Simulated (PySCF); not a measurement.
# Exercise with solution: entropy of an ideal gas

dichlorodifluoromethane (CCl2F2), SMILES FC(F)(Cl)Cl.

Geometry optimised at PBE0-D3(BJ)/def2-SVP.

PySCF with PBE0-D3(BJ)/def2-SVP gives the harmonic wavenumbers 265, 327, 443, 446, 466, 689, 927, 1169, 1254 cm⁻¹ and the rotational temperatures 0.1978, 0.1251, 0.1057 K. The molar mass is 120.91 g/mol, the symmetry number 2, the spin multiplicity 1.

**Question.** Work out the entropy at 298.15 K and 1 atm in the rigid-rotor, harmonic-oscillator model.

**Answer.** 
Translation (Sackur–Tetrode at 1 atm): S = R[1.5 ln M + 2.5 ln T − 1.16487] = 168.5 J/(mol K).
Rotation: q = (√π/σ) T^1.5/√(θA θB θC) = 89200, S = R[ln q + 3/2] = 107.2 J/(mol K).
Vibration: with u = 1.4388 ν/T, each mode gives R[u/(e^u − 1) − ln(1 − e^−u)]:
```csv
ν (cm⁻¹),modes,u,S (J/(mol K))
265,1,1.28,6.81
327,1,1.58,5.33
443,1,2.14,3.42
446,1,2.15,3.38
466,1,2.25,3.13
689,1,3.32,1.34
927,1,4.47,0.52
1169,1,5.64,0.20
1254,1,6.05,0.14
```
These are all the modes. Sum 24.3 J/(mol K).
Spin: R ln 1 = 0.0 J/(mol K).
Total 300.1 J/(mol K); the program's own thermochemistry gives 300.1. Translation makes up 56 % and vibration 8 %. Anharmonicity, hindered rotation and orbital degeneracy are left out.
